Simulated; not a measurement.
```cif
data_Ni2O2
_chemical_formula_sum 'Ni2 O2'
_space_group_name_H-M_alt 'P63/mmc'
_space_group_IT_number 194
_space_group_name_Hall '-P 6c 2c'
_cell_length_a 2.89470
_cell_length_b 2.89470
_cell_length_c 5.01443
_cell_angle_alpha 90.000
_cell_angle_beta 90.000
_cell_angle_gamma 120.000
loop_
_atom_site_label
_atom_site_type_symbol
_atom_site_symmetry_multiplicity
_atom_site_Wyckoff_symbol
_atom_site_fract_x
_atom_site_fract_y
_atom_site_fract_z
_atom_site_occupancy
Ni1 Ni 2 a 0.00000 0.00000 0.00000 1
O1 O 2 c 0.33333 0.66667 0.25000 1
```

Do the factor-group analysis of the Γ-point phonons.

Point group 6/mmm, 4 atoms in the primitive cell, 12 modes. Γ = B1g + E2g + 2A2u + B2u + 2E1u + E2u. Acoustic: A2u + E1u. IR active: A2u + E1u. Raman active: E2g. Silent: B1g + B2u + E2u. (Labels as in phonopy's character tables, standard setting.)

The structure was relaxed: r2SCAN, magnetic, in a state not proven the lowest, no dispersion term. This is a model phase: the elements were set into a structure type, and it need not exist. (spglib and pymatgen; tolerance 0.01 Å.)
